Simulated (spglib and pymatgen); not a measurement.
```yaml
crystal:
  lattice:
    - [6.54341, 0.00000, 0.00000]
    - [0.00000, 6.54341, 0.00000]
    - [0.00000, 0.00000, 6.54341]
  atoms:
    - { symbol: Sr, position: [0.62500, 0.37500, 0.87500] }
    - { symbol: Sr, position: [0.37500, 0.87500, 0.62500] }
    - { symbol: Sr, position: [0.87500, 0.62500, 0.37500] }
    - { symbol: Sr, position: [0.12500, 0.12500, 0.12500] }
    - { symbol: Si, position: [0.82804, 0.82804, 0.82804] }
    - { symbol: Si, position: [0.92196, 0.07804, 0.57804] }
    - { symbol: Si, position: [0.67196, 0.17196, 0.32804] }
    - { symbol: Si, position: [0.57804, 0.92196, 0.07804] }
    - { symbol: Si, position: [0.32804, 0.67196, 0.17196] }
    - { symbol: Si, position: [0.42196, 0.42196, 0.42196] }
    - { symbol: Si, position: [0.17196, 0.32804, 0.67196] }
    - { symbol: Si, position: [0.07804, 0.57804, 0.92196] }
```

Task: Give the reciprocal lattice vectors (with 2π) and the volume of the Brillouin zone.

Result: rows in 1/Å:
```
0.9602  0.0000  0.0000
0.0000  0.9602  0.0000
0.0000  0.0000  0.9602
```

Zone volume 0.8854 Å⁻³.

Task: How many irreducible k-points remain of a Γ-centred 6×6×6 mesh, with time reversal?

Result: 20 of 216.

Task: Which high-symmetry points and path would a band plot use?

Result: This is not unique; one that fits is the path of Hinuma et al. (seekpath, lattice type cP2): Γ–X, X–M, M–Γ, Γ–R, R–X, R–M.

```
point      k1      k2      k3
-----  ------  ------  ------
Γ      0.0000  0.0000  0.0000
X      0.0000  0.5000  0.0000
M      0.5000  0.5000  0.0000
R      0.5000  0.5000  0.5000
```

The structure is the DFT-relaxed one (GGA, GGA+U or r2SCAN) of Materials Project entry mp-496. By spglib and pymatgen, symprec 0.01 Å.
